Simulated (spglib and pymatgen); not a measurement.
# CdGa$_{4}$As$_{4}$S: a form to analyse

Space group R3m, hexagonal axes (No. 160); a = 4.0859 Å, b = 4.0859 Å, c = 50.2261 Å, α = 90.00°, β = 90.00°, γ = 120.00°

```tsv
atom	site	symmetry	x	y	z
Cd	3a	3m	0.0000	0.0000	0.0001
Ga	3a	3m	0.0000	0.0000	0.4013
Ga	3a	3m	0.0000	0.0000	0.8006
Ga	3a	3m	0.0000	0.0000	0.2000
Ga	3a	3m	0.0000	0.0000	0.5991
As	3a	3m	0.0000	0.0000	0.0520
As	3a	3m	0.0000	0.0000	0.4509
As	3a	3m	0.0000	0.0000	0.8504
As	3a	3m	0.0000	0.0000	0.2498
S	3a	3m	0.0000	0.0000	0.6454
```

Task: List the strongest reflections for Cu Kα radiation (λ = 1.54184 Å).

Result: Simulated powder pattern, Cu Kα, λ = 1.54184 Å (kinematic, ideal powder, no thermal factors, no anomalous dispersion; the 30 strongest lines at most, above 1 %, up to 2θ = 90°):

```
2θ (°)  d (Å)  I/Imax (%)                      hkl
------  -----  ----------  -----------------------
25.23   3.530         2.3               (1 0 -1 1)
25.42   3.504         1.9               (0 1 -1 2)
26.17   3.406         2.3               (1 0 -1 4)
26.62   3.348          33               (0 0 0 15)
26.71   3.337         100               (0 1 -1 5)
28.12   3.174         2.1               (1 0 -1 7)
28.97   3.083         1.0               (0 1 -1 8)
30.91   2.893         1.1              (1 0 -1 10)
34.37   2.609         1.5              (1 0 -1 13)
38.33   2.348         1.2              (1 0 -1 16)
44.23   2.048          49              (0 1 -1 20)
44.34   2.043          49               (1 1 -2 0)
52.37   1.747          14              (1 0 -1 25)
52.47   1.744          30              (1 1 -2 15)
52.52   1.742          15               (2 0 -2 5)
64.42   1.446          15              (2 0 -2 20)
70.86   1.330         6.0   (0 1 -1 35)+(2 1 -3 4)
70.99   1.328         5.6              (0 2 -2 25)
71.11   1.326          12               (1 2 -3 5)
81.30   1.183         7.3              (1 0 -1 40)
81.55   1.180          15              (1 2 -3 20)
81.63   1.179         7.9               (3 0 -3 0)
87.53   1.115         3.3              (2 0 -2 35)
87.65   1.113         6.4              (2 1 -3 25)
87.73   1.112         6.7  (3 0 -3 15)+(0 3 -3 15)
```

Structure: Materials Project mp-1226842, relaxed with DFT. By spglib and pymatgen, symprec 0.01 Å.
